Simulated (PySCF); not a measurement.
Gas-phase reaction: GaCl2 + CCl3 = GaCl + CCl4

Energies from PySCF (xtb for GFN2), thermal terms from the rigid-rotor harmonic-oscillator model, ideal gas at 1 bar. † marks an energy on the PBE0/def2-TZVP geometry and frequencies; other levels use their own. 6-31G* has spherical d functions here. Open shells (unrestricted): GaCl2 (multiplicity 2), CCl3 (multiplicity 2); the rest are closed-shell singlets. GFN2 has no spin-polarisation term. B3LYP is the form with VWN-RPA correlation. Ga: all electrons, no relativistic terms. GaCl2: computed as isolated molecules; such fragments, hydroxides, amides, oligomers or adducts are transient or little studied in the gas.

B3LYP/6-31G* gives ΔH°(298 K) = -67 kJ.

**Question.** What do PBE0/def2-SVP†, HF/def2-TZVP†, GFN2-xTB give?

**Answer.** PBE0/def2-SVP†: -51 kJ; HF/def2-TZVP†: 35 kJ; GFN2-xTB: -84 kJ. For scale, ΔH°(298 K) is -67 kJ at this level, -82 kJ at ωB97M-V/def2-TZVP†, and runs from -88 to 35 kJ over the 20 levels computed († marks an energy on the PBE0/def2-TZVP geometry).
